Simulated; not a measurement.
# OH on Pb(110): change of the work function, part 4 of 5

How does OH on the longbridge site change the work function of Pb(110) as the layer fills?

Plane-wave DFT, PBE, built-in PAW (the session's first sound run).

So far, work function, upper face (eV): step 2 (the clean slab) 3.70; step 3 (47 atoms, coverage 0.111 ML, cell 3x3) 3.57; step 4 (22 atoms, coverage 0.25 ML, cell 2x2) 3.45.

## Step 5: Adsorbate added, k-mesh 3×5×1, coverage 0.5 ML

System of this step: OH/Pb(110). The cell holds 24 atoms: 20 Pb, 2 O and 2 H. Its edges and angles: a = 9.900 Å, b = 7.000 Å, c = 26.418 Å, α = 90.0°, β = 90.0°, γ = 90.0°. Vacuum lies along c.

Another coverage, to see how the dipoles act on each other as their distance changes.

input.yaml

```yaml
crystal:
  lattice:
    - [9.9, 0.0, 0.0]
    - [0.0, 7.0003571338, 0.0]
    - [0.0, 0.0, 26.4178077473]
  atoms:
    - { symbol: Pb, position: [0.0, 0.0, 0.3406792905] }
    - { symbol: Pb, position: [0.25, 0.25, 0.4069258656] }
    - { symbol: Pb, position: [0.0, 0.0, 0.4733471851] }
    - { symbol: Pb, position: [0.25, 0.25, 0.5443446341] }
    - { symbol: Pb, position: [0.0, 0.0, 0.6032978928] }
    - { symbol: Pb, position: [0.0, 0.5, 0.3406792905] }
    - { symbol: Pb, position: [0.25, 0.75, 0.4069258656] }
    - { symbol: Pb, position: [0.0, 0.5, 0.4733471851] }
    - { symbol: Pb, position: [0.25, 0.75, 0.5443446341] }
    - { symbol: Pb, position: [0.0, 0.5, 0.6032978928] }
    - { symbol: Pb, position: [0.5, 0.0, 0.3406792905] }
    - { symbol: Pb, position: [0.75, 0.25, 0.4069258656] }
    - { symbol: Pb, position: [0.5, 0.0, 0.4733471851] }
    - { symbol: Pb, position: [0.75, 0.25, 0.5443446341] }
    - { symbol: Pb, position: [0.5, 0.0, 0.6032978928] }
    - { symbol: Pb, position: [0.5, 0.5, 0.3406792905] }
    - { symbol: Pb, position: [0.75, 0.75, 0.4069258656] }
    - { symbol: Pb, position: [0.5, 0.5, 0.4733471851] }
    - { symbol: Pb, position: [0.75, 0.75, 0.5443446341] }
    - { symbol: Pb, position: [0.5, 0.5, 0.6032978928] }
    - { symbol: O, position: [0.25, 0.0, 0.6222245201] }
    - { symbol: O, position: [0.75, 0.5, 0.6222245201] }
    - { symbol: H, position: [0.25, 0.0, 0.6593207095] }
    - { symbol: H, position: [0.75, 0.5, 0.6593207095] }
kpoints:
  mp_grid: { grid: [3, 5, 1] }
hamiltonian:
  xc: pbe
scf:
  occupations: { method: fermi_dirac, width: 0.1 }
  convergence: { dr2_threshold: 1.0e-08 }
efield:
  axis: 3
  dipole_correction: true
  ramp_position: 0.97
  ramp_width: 0.06
relax:
  f_tol: 0.02
  max_steps: 60
  constraints: [{ sites: [0, 1, 5, 6, 10, 11, 15, 16] }]
output:
  bader: true
  dos: { projected: true, e_range: [-8, 4] }
  write_potential: true
  write_density: true
  volumetric_format: npy
```

Launch:

```
> dft run input.yaml --threads 4 --pin off --max-ram 12288MiB --backend cpu --events-out ev --progress --plain --runs-dir out
```

Numbers of over 12 decimals in the logs are rounded to 6 here.

The program printed:

```text
[...]
Crystal: 24 atoms, lattice volume = 1830.847 Å³
Basis set: ecut = 420 eV, 35847 PW (Γ), exchange–correlation on 144×96×360 points (8 copies of the dense FFT grid, shifted against one another)
Bands: 177, of which v1, the nominal top of the filled ones, is band 147 counted from 1 (146 counted from 0)
Symmetry: 8 space group operations
[...]
2     Pb      0.0167     0.0000
     3     Pb     -0.0567     0.0000
     4     Pb      0.3804     0.0001
     5     Pb      0.0378     0.0000
     6     Pb     -0.0433     0.0000
     7     Pb      0.0167     0.0000
[...]
20      O     -1.1901     0.0015
    21      O     -1.1901     0.0015
    22      H      0.5204     0.0013
    23      H      0.5204     0.0013
  estimated error of the sums over rays = 2.2e-4 e
[key lines of the parts left out:]
SCF converged after 7 iterations
Free energy (F): -239291.404219 eV
Fermi energy:    1.419685 eV
Dipole field:    D = 0.013626 V/Å  (p = 0.137868 e·Å, saw-weighted, corrected)
Work function:   Φ+ = 3.2516 eV   Φ− = 3.6116 eV
```

Wall time 11 min (4 threads of Arm Neoverse V1, shared host); peak memory 6.4 GiB; 43 min of CPU time.

Step by step:

```csv
step,energy less that of the first step (eV),largest force component (eV/Å)
1,0.0000,0.7728
2,-0.1972,0.2559
3,-0.3275,0.3224
4,-0.5386,0.2662
5,-0.6667,0.1140
6,-0.6768,0.2311
7,-0.6867,0.3251
8,-0.6910,0.0059
```

Forces are held to the 8 operations that the run works with; a distortion that breaks them can't arise in this run.

The atoms that moved most (Å):

```csv
atom,dx,dy,dz,length
O21,0.000,0.000,0.932,0.932
O22,0.000,0.000,0.932,0.932
H23,0.000,0.000,0.925,0.925
H24,0.000,0.000,0.925,0.925
Pb20,0.396,0.000,0.216,0.451
Pb5,0.396,0.000,0.216,0.451
Pb10,-0.396,0.000,0.216,0.451
Pb15,-0.396,0.000,0.216,0.451
```

The relaxed structure:

```xyz
24
Lattice="9.9000 0.0000 0.0000 0.0000 7.0004 0.0000 0.0000 0.0000 26.4178" Properties=species:S:1:pos:R:3
Pb    0.0000    0.0000    9.0000
Pb    2.4750    1.7501   10.7501
Pb    0.0135    0.0000   12.5102
Pb    2.4750    1.7828   14.2466
Pb    0.3957    0.0000   16.1540
Pb    0.0000    3.5002    9.0000
Pb    2.4750    5.2503   10.7501
Pb   -0.0135    3.5002   12.5102
Pb    2.4750    5.2175   14.2466
Pb   -0.3957    3.5002   16.1540
Pb    4.9500    0.0000    9.0000
Pb    7.4250    1.7501   10.7501
Pb    4.9365    0.0000   12.5102
Pb    7.4250    1.7173   14.2466
Pb    4.5543    0.0000   16.1540
Pb    4.9500    3.5002    9.0000
Pb    7.4250    5.2503   10.7501
Pb    4.9635    3.5002   12.5102
Pb    7.4250    5.2830   14.2466
Pb    5.3457    3.5002   16.1540
O     2.4750    0.0000   17.3699
O     7.4250    3.5002   17.3699
H     2.4750    0.0000   18.3429
H     7.4250    3.5002   18.3429
```

The density of states has structure finer than the step of the table below, so its rows give means over 0.25 eV, whole bins alone (the curve runs from -8 to 1.98 eV). Peaks (eV: height): -7.970: 46.5, -7.310: 33.4, -2.320: 31.4, -2.170: 31.9, -0.930: 30.5, 1.500: 29.6, 1.920: 29.1.

Density of states against energy, zero at the Fermi level; means over each step:

```csv
energy (eV),density of states (states/eV a cell)
-7.75,11.9
-7.50,10.9
-7.25,16.5
-7.00,14.9
-6.75,4.87
-6.50,0.0790
-6.25,10.8
-6.00,4.53
-5.75,0
-5.50,0
-5.25,0
-5.00,0
-4.75,0
-4.50,0
-4.25,0
-4.00,3.57
-3.75,10.7
-3.50,3.26
-3.25,12.6
-3.00,6.78
-2.75,7.14
-2.50,12.0
-2.25,22.2
-2.00,16.0
-1.75,12.9
-1.50,10.6
-1.25,12.4
-1.00,15.9
-0.75,8.81
-0.50,8.79
-0.25,11.8
0.00,15.0
0.25,4.95
0.50,12.3
0.75,14.0
1.00,15.7
1.25,14.0
1.50,15.2
1.75,16.2
```

The relaxation took 8 steps and lowered the energy by 0.69 eV; the largest force on the free atoms ends at 0.0059 eV/Å.

The covered face has 3.25 eV, -0.45 eV against the clean one; the bare back face has moved by -0.06 eV, a measure of how thin the slab is.

## Step 6: The covered slab, k-mesh 6×9×1, coverage 1 ML

System of this step: OH/Pb(110). The cell holds 7 atoms: 5 Pb, 1 O and 1 H. Cell: a = 4.950 Å, b = 3.500 Å, c = 26.418 Å, α = 90.0°, β = 90.0°, γ = 90.0°. Vacuum lies along c.

Another coverage, to see how the dipoles act on each other as their distance changes.

input.yaml, the sections that differ from step 5:

```yaml
crystal:
  lattice:
    - [4.95, 0.0, 0.0]
    - [0.0, 3.5001785669, 0.0]
    - [0.0, 0.0, 26.4178077473]
  atoms:
    - { symbol: Pb, position: [0.0, 0.0, 0.3406792905] }
    - { symbol: Pb, position: [0.5, 0.5, 0.4069258656] }
    - { symbol: Pb, position: [0.0, 0.0, 0.4733471851] }
    - { symbol: Pb, position: [0.5, 0.5, 0.5443446341] }
    - { symbol: Pb, position: [0.0, 0.0, 0.6032978928] }
    - { symbol: O, position: [0.5, 0.0, 0.6222245201] }
    - { symbol: H, position: [0.5, 0.0, 0.6593207095] }
kpoints:
  mp_grid: { grid: [6, 9, 1] }
relax:
  f_tol: 0.02
  max_steps: 60
  constraints: [{ sites: [0, 1] }]
output:
  bader: true
  write_potential: true
  write_density: true
  volumetric_format: npy
# hamiltonian, scf, efield: as in step 5
```

The program printed:

```text
[...]
Crystal: 7 atoms, lattice volume = 457.712 Å³
Basis set: ecut = 420 eV, 8979 PW (Γ), exchange–correlation on 72×48×360 points (8 copies of the dense FFT grid, shifted against one another)
Bands: 47, of which v1, the nominal top of the filled ones, is band 39 counted from 1 (38 counted from 0)
Symmetry: 4 space group operations
[...]
- { symbol: H, position: [0.5, 0.0, 0.669967] }
--- Bader charges: 7 sites ---
  site symbol  charge [e]  shift [e]
     0     Pb      0.0445     0.0000
     1     Pb     -0.0655     0.0000
     2     Pb     -0.0274     0.0000
     3     Pb      0.2009     0.0000
     4     Pb      0.5317     0.0000
     5      O     -1.1840     0.0011
     6      H      0.4999     0.0011
  estimated error of the sums over rays = 2.4e-4 e
[key lines of the parts left out:]
SCF converged after 7 iterations
Free energy (F): -60114.208560 eV
Fermi energy:    1.633841 eV
Dipole field:    D = 0.023504 V/Å  (p = 0.059452 e·Å, saw-weighted, corrected)
Work function:   Φ+ = 2.9724 eV   Φ− = 3.5933 eV
```

Elapsed: 57 s, on 4 threads; peak memory 0.91 GiB.

The steps of the relaxation:

```csv
step,energy less that of the first step (eV),largest force component (eV/Å)
1,0.0000,0.6677
2,-0.0872,0.2262
3,-0.0960,0.0454
4,-0.0970,0.0109
```

The run keeps the 4 symmetry operations that it works with, so distortions that break them were not tested.

The atoms that moved most (Å):

```csv
atom,dx,dy,dz,length
O6,0.000,0.000,0.288,0.288
H7,0.000,0.000,0.281,0.281
Pb5,0.000,0.000,0.183,0.183
Pb4,0.000,0.000,-0.120,0.120
```

Running mean over 1.75 Å of the planar mean; the ramp of the sawtooth is left out. The electron's electrostatic potential energy less the Fermi level by z:

```csv
z (Å),electron's electrostatic potential energy less the Fermi level (eV)
4,3.59
5,3.59
6,3.55
7,3.15
8,-0.384
9,-4.82
10,-5.47
11,-5.48
12,-5.53
13,-5.54
14,-5.47
15,-5.01
16,-5.69
17,-2.88
18,1.88
19,2.85
20,2.96
21,2.97
22,2.97
23,2.97
```

The relaxation took 4 steps and lowered the energy by 0.097 eV; the largest force on the free atoms ends at 0.011 eV/Å.

The covered face has 2.97 eV, -0.73 eV against the clean one; the bare back face has moved by -0.08 eV, a measure of how thin the slab is.

## Step 7: Work function against coverage

This step: plane-wave DFT, PBE, built-in PAW; work function against coverage.

The runs are now put side by side.

Numbers from this step:

* work function of the clean face: 3.698 eV
* largest change of the work function: -0.7258 eV

Table of work function of the covered face by coverage:

```csv
coverage (adsorbates/nm²),work function of the covered face (eV)
0.00,3.70
0.64,3.57
1.44,3.45
2.89,3.25
5.77,2.97
```

The dipole per adsorbate comes from the change of the cell's dipole. Coverage, by row:

```csv
coverage (1/nm²),coverage (ML),work function (eV),change (eV),"dipole per adsorbate, positive end outwards (debye)",mean height of the added atoms over the highest substrate atom (Å)
0.6412,0.1111,3.567,-0.1314,0.507,1.759
1.443,0.25,3.45,-0.2478,0.411,1.707
2.886,0.5,3.252,-0.4466,0.356,1.702
5.772,1,2.972,-0.7258,0.298,1.091
```

## Step 8: The slab at 0.25 ML, atoms frozen

This step: plane-wave DFT, PBE, built-in PAW.

System of this step: OH/Pb(110). The cell holds 22 atoms: 20 Pb, 1 O and 1 H. Cell: a = 9.900 Å, b = 7.000 Å, c = 26.418 Å, α = 90.0°, β = 90.0°, γ = 90.0°. Vacuum lies along c.

To see where the charge goes, the covered slab, the bare substrate and the adsorbate layer are each run at the same frozen positions and on the same grid.

input.yaml

```yaml
crystal:
  lattice:
    - [9.9, 0.0, 0.0]
    - [0.0, 7.0003571338, 0.0]
    - [0.0, 0.0, 26.4178077473]
  atoms:
    - { symbol: Pb, position: [0.0, 0.0, 0.3406792905] }
    - { symbol: Pb, position: [0.25, 0.25, 0.4069258656] }
    - { symbol: Pb, position: [-0.0040746906, 0.0, 0.472389388] }
    - { symbol: Pb, position: [0.25, 0.2541713515, 0.538465433] }
    - { symbol: Pb, position: [0.040042231, 0.0, 0.61170121] }
    - { symbol: Pb, position: [0.0, 0.5, 0.3406792905] }
    - { symbol: Pb, position: [0.25, 0.75, 0.4069258656] }
    - { symbol: Pb, position: [-0.005483582, 0.5, 0.4732730097] }
    - { symbol: Pb, position: [0.25, 0.7458286485, 0.538465433] }
    - { symbol: Pb, position: [-0.0013201381, 0.5, 0.6015210926] }
    - { symbol: Pb, position: [0.5, 0.0, 0.3406792905] }
    - { symbol: Pb, position: [0.75, 0.25, 0.4069258656] }
    - { symbol: Pb, position: [0.5040746906, 0.0, 0.472389388] }
    - { symbol: Pb, position: [0.75, 0.2489926968, 0.5456831659] }
    - { symbol: Pb, position: [0.459957769, 0.0, 0.61170121] }
    - { symbol: Pb, position: [0.5, 0.5, 0.3406792905] }
    - { symbol: Pb, position: [0.75, 0.75, 0.4069258656] }
    - { symbol: Pb, position: [0.505483582, 0.5, 0.4732730097] }
    - { symbol: Pb, position: [0.75, 0.7510073032, 0.5456831659] }
    - { symbol: Pb, position: [0.5013201381, 0.5, 0.6015210926] }
    - { symbol: O, position: [0.25, 0.0, 0.6579243423] }
    - { symbol: H, position: [0.25, 0.0, 0.6947402662] }
kpoints:
  mp_grid: { grid: [3, 5, 1] }
hamiltonian:
  xc: pbe
scf:
  occupations: { method: fermi_dirac, width: 0.1 }
  convergence: { dr2_threshold: 1.0e-08 }
efield:
  axis: 3
  dipole_correction: true
  ramp_position: 0.97
  ramp_width: 0.06
output:
  write_potential: true
  write_density: true
  volumetric_format: npy
```

The program printed:

```text
[...]
Crystal: 22 atoms, lattice volume = 1830.847 Å³
Basis set: ecut = 420 eV, 35847 PW (Γ)
Bands: 173, of which v1, the nominal top of the filled ones, is band 144 counted from 1 (143 counted from 0)
Symmetry: 4 space group operations
[...]
k-points: 6 of 15
[...]
SCF iter   1: F=—  HF=-238708.440522 eV  |F-HF|=—  |Δ(HF+E_count)|=         —  Δρ=1.40e-3  dr2=4.46e-1  ethr=1.77e-3  p=0.048 e·Å  D=4.77e-3 V/Å  ΔV_dip=-0.13 eV  dr2_dipole=1.35e-1  V_vac-E_F(+/−)=3.50/3.63 eV  ⟨swp⟩=8.7  Hψ=4953  notcnv=0  defer=3
[...]
SCF iter   8: F=-238708.423776 eV  HF=-238708.423776 eV  |F-HF|=1.63e-9  |Δ(HF+E_count)|=   5.57e-8  Δρ=5.55e-7  dr2=9.55e-9  ethr=3.48e-12  p=0.075 e·Å  D=7.45e-3 V/Å  ΔV_dip=-0.20 eV  dr2_dipole=5.14e-11  V_vac-E_F(+/−)=3.45/3.65 eV  ⟨swp⟩=14.8  Hψ=5251  notcnv=0
SCF 1 converged in 8 iterations: F = -238708.423776 eV  dr2 = 9.55e-9
[...]
SCF converged after 8 iterations
Free energy (F): -238708.423776 eV
[...]
Internal energy: -238708.029840 eV  (E = F + TS)
E sigma→0 (E₀):  -238708.226808 eV
Entropy (-TS):   -0.393937 eV (-17.906 meV/atom)
Fermi energy:    1.298370 eV
Dipole field:    D = 0.007444 V/Å  (p = 0.075316 e·Å, saw-weighted, corrected)
Work function:   Φ+ = 3.4503 eV   Φ− = 3.6470 eV
[...]
--- Band table (eV; the first three rows and the last of 6) ---
  k-point 0: bands = [... 140 lower, 0.4416, 0.6099, 1.0063, 1.1838, 1.8525, 1.8950, 1.9612, 2.0929, ... 25 higher]
  k-point 1: bands = [... 140 lower, 0.5582, 0.6657, 0.7992, 1.0078, 1.4579, 1.9320, 1.9579, 2.1230, ... 25 higher]
  k-point 2: bands = [... 140 lower, 0.7553, 1.0354, 1.1539, 1.2233, 1.3013, 1.6082, 1.7893, 1.9085, ... 25 higher]
  k-point 5: bands = [... 140 lower, 1.1104, 1.1278, 1.1284, 1.3920, 1.4105, 1.6770, 1.7673, 1.8838, ... 25 higher]
```

It took 1.7 min on 4 threads; peak memory 6 GiB.

In the SCF lines HF is the Harris–Foulkes energy and dr2 the Hartree energy of the density residual, in eV; the loop may stop once dr2 is under the threshold and the program's other checks hold. Hψ counts applications of the Hamiltonian.

This step gave:

- energy at zero smearing: -238708.2268 eV
- work function, upper face: 3.450 eV
- work function, lower face: 3.647 eV
- dipole along the normal: 0.07532 e·Å
- step between the vacuum levels: -0.1967 eV

The work function of the upper face is 3.45 eV.

## Step 9: The substrate of the 0.25 ML cell alone

System of this step: OH/Pb(110), substrate alone, atoms held. The cell holds 20 atoms: 20 Pb. Cell: a = 9.900 Å, b = 7.000 Å, c = 26.418 Å, α = 90.0°, β = 90.0°, γ = 90.0°. Vacuum lies along c.

The second part, atoms unmoved.

Changes to input.yaml since step 8:

```diff
@@ -26,4 +26,2 @@
     - { symbol: Pb, position: [0.5013201381, 0.5, 0.6015210926] }
-    - { symbol: O, position: [0.25, 0.0, 0.6579243423] }
-    - { symbol: H, position: [0.25, 0.0, 0.6947402662] }
 kpoints:
```

The program printed:

```text
[...]
Crystal: 20 atoms, lattice volume = 1830.847 Å³
Basis set: ecut = 420 eV, 35847 PW (Γ)
Bands: 168, of which v1, the nominal top of the filled ones, is band 140 counted from 1 (139 counted from 0)
Symmetry: 4 space group operations
[...]
k-points: 6 of 15
[...]
SCF iter   1: F=—  HF=-238125.204634 eV  |F-HF|=—  |Δ(HF+E_count)|=         —  Δρ=7.86e-4  dr2=3.36e-2  ethr=1.77e-3  p=-0.009 e·Å  D=-9.08e-4 V/Å  ΔV_dip=0.02 eV  dr2_dipole=4.47e-5  V_vac-E_F(+/−)=3.62/3.59 eV  ⟨swp⟩=7.8  Hψ=4138  notcnv=0  defer=1
[...]
SCF iter   8: F=-238125.214575 eV  HF=-238125.214575 eV  |F-HF|=2.94e-9  |Δ(HF+E_count)|=   1.29e-8  Δρ=4.24e-7  dr2=4.14e-9  ethr=3.57e-12  p=-0.003 e·Å  D=-2.51e-4 V/Å  ΔV_dip=0.01 eV  dr2_dipole=1.35e-11  V_vac-E_F(+/−)=3.67/3.66 eV  ⟨swp⟩=13.3  Hψ=4878  notcnv=0
SCF 1 converged in 8 iterations: F = -238125.214575 eV  dr2 = 4.14e-9
[...]
SCF converged after 8 iterations
Free energy (F): -238125.214575 eV
[...]
Internal energy: -238124.824287 eV  (E = F + TS)
E sigma→0 (E₀):  -238125.019431 eV
Entropy (-TS):   -0.390288 eV (-19.514 meV/atom)
Fermi energy:    1.181112 eV
Dipole field:    D = -0.000250 V/Å  (p = -0.002527 e·Å, saw-weighted, corrected)
Work function:   Φ+ = 3.6655 eV   Φ− = 3.6589 eV
[...]
--- Band table (eV; the first three rows and the last of 6) ---
  k-point 0: bands = [... 136 lower, 0.2278, 0.3934, 0.7192, 1.0511, 1.5194, 1.7691, 1.8061, 1.8448, ... 24 higher]
  k-point 1: bands = [... 136 lower, 0.3781, 0.5007, 0.5215, 0.8488, 1.3182, 1.6856, 1.8440, 1.9395, ... 24 higher]
  k-point 2: bands = [... 136 lower, 0.5044, 0.9206, 0.9947, 1.0352, 1.0965, 1.4378, 1.6782, 1.7155, ... 24 higher]
  k-point 5: bands = [... 136 lower, 0.8810, 0.9695, 1.0049, 1.0362, 1.2438, 1.4701, 1.5764, 1.6387, ... 24 higher]
```

Wall time 95 s (4 threads); peak memory 5.8 GiB.

Numbers from this step:

- energy at zero smearing: -238125.0194 eV
- work function, upper face: 3.666 eV
- dipole along the normal: -0.002527 e·Å

The work function of the upper face is 3.67 eV.

(Continued in part 5 of 5.)

[Logs are printed without paths, hosts, clocks, repeated set-up lines and the standing remarks that a program may print on its own settings, such as how far it seeks lower states.]

[Hosts, paths, dates, database ids (printed as entryN), source tags and the programs' standing remarks are cut or masked in the printed files.]

[Maps of the electrostatic potential energy from the program leave out the sawtooth potential of an applied field or a dipole correction, so their vacuum need not be flat; planar profiles and work functions include it.]

[The density of states shown here was stored with 400 of the rows of the run's finer table, so its peaks can read low, often by over a quarter, or be missed, and its means over a window can be off by a tenth or more.]
